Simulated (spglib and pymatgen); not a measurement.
## HfPt$_{3}$ in P6₃/mmc

Space group P6₃/mmc (No. 194); a = b = 5.6630 Å, c = 9.2524 Å, α = β = 90.00°, γ = 120.00°

```csv
atom,site,symmetry,x,y,z
Hf,2a,-3m.,0.0000,0.0000,0.0000
Hf,2c,-6m2,0.3333,0.6667,0.2500
Pt,6g,.2/m.,0.5000,0.5000,0.5000
Pt,6h,mm2,0.3388,0.1694,0.2500
```

**Question.** What layers does a cut along (101) meet, and what is the surface unit cell?

**Answer.** Surface mesh 5.663 Å × 10.848 Å, angle 105.1°, area 59.30 Å². The stacking repeats (up to a lateral shift) every 4.333 Å. Layers (atoms within 0.1 Å grouped), per mesh:

```tsv
layer	height (Å)	atoms	gap to next (Å)
1	0.01	Pt Hf	0.37
2	0.38	Hf Pt3	0.37
3	0.76	Hf Pt	1.44
4	2.20	Pt2	0.35
5	2.55	Hf Pt3	0.35
6	2.90	Pt2	1.44
```

The structure is the DFT-relaxed one (GGA, GGA+U or r2SCAN) of Materials Project entry mp-11456. Analysis: spglib and pymatgen, 0.01 Å.
